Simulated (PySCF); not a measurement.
Gas-phase reaction: MoOF₄ + 6 O = MoO₃ + 4 FO

Computed with PySCF and rigid-rotor harmonic-oscillator thermochemistry at 1 bar. S°(298 K) at PBE0/def2-TZVP differs from the NASA 1993 table for MoO₃ (+7 J/mol/K); whether the harmonic model or the table's entry is off was not settled. † marks an energy on the PBE0/def2-TZVP geometry and frequencies; other levels use their own. MP2 and CCSD(T) freeze the core. Open shells (unrestricted): O (multiplicity 3, electronic degeneracy 9), FO (multiplicity 2, electronic degeneracy 4); the rest are closed-shell singlets. Spin-orbit splitting is ignored; it lowers the true energy and changes the entropy of O, FO. Mo: scalar-relativistic def2 core potential, no spin-orbit coupling. MP2 isn't extrapolated to the basis-set limit; its ΔH°(298 K) is 44.7 kJ in def2-SVP and -74.0 kJ in def2-TZVPP. CCSD(T) isn't extrapolated to the basis-set limit; its ΔH°(298 K) is 96.6 kJ in def2-SVP and 2.4 kJ in def2-TZVPP. The harmonic model lacks anharmonicity and excited electronic states, which grow with temperature; levels with a mode under 35 cm⁻¹ are left out. Strong static correlation: MoO₃. Soft modes under 120 cm⁻¹ make the harmonic entropy rough for MoOF₄. Warning, large T1 diagnostic: MoO₃, MoOF₄ (CCSD(T)/def2-TZVPP†).

```json
[
 {"level": "CCSD(T)/def2-TZVPP†", "ΔE electronic, kJ": "-6", "ΔH°(298 K), kJ": "2", "ΔS°(298 K), J/K": "-155", "ΔG°(1200 K), kJ": "220"},
 {"level": "M06-2X/def2-TZVP†", "ΔE electronic, kJ": "-59", "ΔH°(298 K), kJ": "-51", "ΔS°(298 K), J/K": "-155", "ΔG°(1200 K), kJ": "167"},
 {"level": "MP2/def2-TZVPP†", "ΔE electronic, kJ": "-82", "ΔH°(298 K), kJ": "-74", "ΔS°(298 K), J/K": "-155", "ΔG°(1200 K), kJ": "143"},
 {"level": "PBE0/def2-TZVP", "ΔE electronic, kJ": "-113", "ΔH°(298 K), kJ": "-104", "ΔS°(298 K), J/K": "-155", "ΔG°(1200 K), kJ": "113"},
 {"level": "ωB97M-V/def2-TZVP†", "ΔE electronic, kJ": "-94", "ΔH°(298 K), kJ": "-86", "ΔS°(298 K), J/K": "-155", "ΔG°(1200 K), kJ": "131"},
 {"level": "ωB97X-V/def2-TZVP†", "ΔE electronic, kJ": "-121", "ΔH°(298 K), kJ": "-112", "ΔS°(298 K), J/K": "-155", "ΔG°(1200 K), kJ": "105"}
]
```
ΔH° is lowest at ωB97X-V/def2-TZVP† and highest at CCSD(T)/def2-TZVPP†. No reference value is set beside these.
